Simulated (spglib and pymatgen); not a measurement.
Sr(CdAs)$_{2}$: one structure

```
CELL_PARAMETERS angstrom
      4.48297     0.00000     0.00000
     -2.24149     3.88237     0.00000
      0.00000     0.00000     7.45633
ATOMIC_POSITIONS crystal
  Sr 0.00000 0.00000 0.00000
  Cd 0.33333 0.66667 0.63182
  Cd 0.66667 0.33333 0.36818
  As 0.66667 0.33333 0.74914
  As 0.33333 0.66667 0.25086
```

Question: Give the reciprocal lattice vectors (with 2π) and the volume of the Brillouin zone.

Answer: rows in 1/Å:
```
1.4016  0.8092  0.0000
0.0000  1.6184  0.0000
0.0000  0.0000  0.8427
```

Zone volume 1.911 Å⁻³.

Question: How many irreducible k-points remain of a Γ-centred 9×9×5 mesh, with time reversal?

Answer: 50 of 405.

Question: Give a standard band path and its points in this reciprocal basis.

Answer: Several could match; the one computed here: the path of Hinuma et al. (seekpath, lattice type hP2): Γ–M, M–K, K–Γ, Γ–A, A–L, L–H, H–A, L–M, H–K.

| point | k1 | k2 | k3 |
|---|---|---|---|
| Γ | 0.0000 | 0.0000 | 0.0000 |
| M | 0.5000 | 0.0000 | 0.0000 |
| K | 0.3333 | 0.3333 | 0.0000 |
| A | 0.0000 | 0.0000 | 0.5000 |
| L | 0.5000 | 0.0000 | 0.5000 |
| H | 0.3333 | 0.3333 | 0.5000 |

Structure: Materials Project mp-7771, relaxed with DFT. Analysis: spglib and pymatgen, 0.01 Å.
